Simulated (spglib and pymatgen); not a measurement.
# Tb3Ga2 in I4/mcm

```cif
data_Ga32Tb48
_chemical_formula_sum 'Tb48 Ga32'
_space_group_name_H-M_alt 'I4/mcm'
_space_group_IT_number 140
_space_group_name_Hall '-I 4 2c'
_cell_length_a 11.65390
_cell_length_b 11.65390
_cell_length_c 14.86536
_cell_angle_alpha 90.000
_cell_angle_beta 90.000
_cell_angle_gamma 90.000
loop_
_atom_site_label
_atom_site_type_symbol
_atom_site_symmetry_multiplicity
_atom_site_Wyckoff_symbol
_atom_site_fract_x
_atom_site_fract_y
_atom_site_fract_z
_atom_site_occupancy
Tb1 Tb 8 g 0.00000 0.50000 0.14728 1
Tb2 Tb 8 h 0.33245 0.16755 0.00000 1
Tb3 Tb 32 m 0.06774 0.20190 0.13556 1
Ga1 Ga 4 a 0.00000 0.00000 0.25000 1
Ga2 Ga 4 c 0.00000 0.00000 0.00000 1
Ga3 Ga 8 h 0.11689 0.38311 0.00000 1
Ga4 Ga 16 l 0.32160 0.17840 0.20122 1
```

Q: How many optical modes are there at Γ, of which symmetry, and which show in IR and Raman spectra?

A: Point group 4/mmm, 40 atoms in the primitive cell, 120 modes. Γ = 8A1g + 7A2g + 6B1g + 8B2g + 14Eg + 5A1u + 10A2u + 8B1u + 4B2u + 18Eu. Acoustic: A2u + Eu. IR active: 9A2u + 17Eu. Raman active: 8A1g + 6B1g + 8B2g + 14Eg. Silent: 7A2g + 5A1u + 8B1u + 4B2u. (Labels as in phonopy's character tables, standard setting.)

Q: Which tensor components does the point group allow?

A: 
| Property | Result |
|---|---|
| Point group | 4/mmm |
| Centre of inversion | yes |
| Chiral (Sohncke) group | no |
| Spontaneous polarisation | forbidden |
| Dielectric tensor | 2 independent; non-zero ε11, ε22, ε33 |
| Piezoelectric tensor | all zero |
| Elastic tensor | 6 independent; non-zero C11, C12, C13, C22, C23, C33, C44, C55, C66 |

(Cartesian frame: a along x, b in the xy plane; Voigt indices.)

Coordinates from mp-1197692 of the Materials Project (computed, not measured). (spglib and pymatgen; tolerance 0.01 Å.)
